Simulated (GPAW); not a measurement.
GPAW 25.7.0, DFT, PBE, plane waves, PAW datasets of gpaw-data 1.0.1: PbS, atoms displaced (from the phase in space group 221, mp-21039), 2 atoms. Basis and mesh were picked for this test and aren't claimed converged.

```yaml
cell: 3.65, 3.65, 3.65 Å; 90, 90, 90°
distance_to_the_nearest_atom: 3.14 to 3.14 Å
task: scf
mode.name: pw
mode.ecut: 350 eV
xc: PBE
k mesh: 4×4×4
kpts.gamma: true
occupations.name: fermi-dirac
occupations.width: 0.02 eV
convergence.density (electrons an electron): 1e-05
maxiter: 150
parallel.kpt: 2
parallel.band: 1
parallel.domain: 1
parallel.sl_auto: false
parallel.augment_grids: true
eigensolver.name: dav (default)
eigensolver.niter: 2 (default)
mixer.method: separate (default)
convergence.eigenstates (eV² an electron): 4e-08 (default)
convergence.energy (eV an electron): 0.0005 (default)
k-points after symmetry: 36
bands: 13
electrons: 20
plane_waves: 743
coarse_grid: 16*16*16
symmetry_operations: 1
```

Settings of this run: mixer.beta = 0.1, mixer.nmaxold = 1, mixer.weight = 50, mixer.backend = pulay; 2 ranks.

```
iteration  energy (eV)  log10 change of eigenstates  log10 change of density
---------  -----------  ---------------------------  -----------------------
2            -8.484864                        -1.37                    -1.10
3            -8.310534                        -1.85                    -1.22
4            -8.231346                        -2.22                    -1.34
5            -8.196031                        -2.56                    -1.46
6            -8.177361                        -2.81                    -1.54
7            -8.167129                        -3.02                    -1.61
8            -8.161349                        -3.29                    -1.67
9            -8.157965                        -3.76                    -1.73
10           -8.155900                        -4.36                    -1.78
11           -8.154583                        -4.87                    -1.84
12           -8.153708                        -5.16                    -1.89
13           -8.153107                        -5.35                    -1.94
14           -8.152686                        -5.50                    -1.99
15           -8.152385                        -5.64                    -2.04
…                    …                            …                        …
41           -8.151658                        -8.17                    -3.31
42           -8.151659                        -8.25                    -3.36
43           -8.151659                        -8.34                    -3.41
44           -8.151660                        -8.43                    -3.45
45           -8.151660                        -8.52                    -3.50
46           -8.151661                        -8.61                    -3.55
47           -8.151661                        -8.70                    -3.59
48           -8.151661                        -8.79                    -3.64
…                    …                            …                        …
72           -8.151663                       -10.84                    -4.72
73           -8.151663                       -10.92                    -4.76
74           -8.151663                       -11.01                    -4.81
75           -8.151663                       -11.09                    -4.85
76           -8.151663                       -11.18                    -4.89
77           -8.151663                       -11.26                    -4.94
78           -8.151663                       -11.35                    -4.98
79           -8.151663                       -11.43                    -5.02
```

It converged after 79 SCF iterations.

Problem. Which change of one setting makes this cycle converge in far fewer steps?

Solution. Several could match; the one computed here: mixer.nmaxold = 10 (19 SCF iterations), all else kept. The other changes of this size gave: mixer.nmaxold = 5 (24). With more settings changed, the fewest of all runs of this system: mixer.beta = 0.3, mixer.nmaxold = 3, mixer.weight = 1 (10). The first change moves the result by: energy under 0.001 meV/atom, forces (largest component) 0.59 meV/Å. Counts are of single runs.
